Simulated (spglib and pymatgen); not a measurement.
```
YbGe2Pt
1.0
   -2.18806     4.46295     8.10082
    2.18806    -4.46295     8.10082
    2.18806     4.46295    -8.10082
Yb Ge Pt
4 8 4
Direct
  0.25912   0.00000   0.25912
  0.74088   0.00000   0.74088
  0.29700   0.79700   0.50000
  0.70300   0.20300   0.50000
  0.92276   0.42276   0.50000
  0.07724   0.57724   0.50000
  0.42533   0.42533   0.00000
  0.57467   0.57467   0.00000
  0.05132   0.19925   0.85207
  0.94868   0.80075   0.14793
  0.34718   0.19925   0.14793
  0.65282   0.80075   0.85207
  0.10423   0.35264   0.75159
  0.89577   0.64736   0.24841
  0.60105   0.35264   0.24841
  0.39895   0.64736   0.75159
```

Q: Give the reciprocal lattice vectors (with 2π) and the volume of the Brillouin zone.

A: rows in 1/Å:
```
0.0000  0.7039  0.3878
1.4358  0.0000  0.3878
1.4358  0.7039  0.0000
```

Zone volume 0.7839 Å⁻³.

Q: How many irreducible k-points remain of a Γ-centred 11×11×11 mesh, with time reversal?

A: 216 of 1331.

The structure is the DFT-relaxed one (GGA, GGA+U or r2SCAN) of Materials Project entry mp-1188677. By spglib and pymatgen, symprec 0.01 Å.
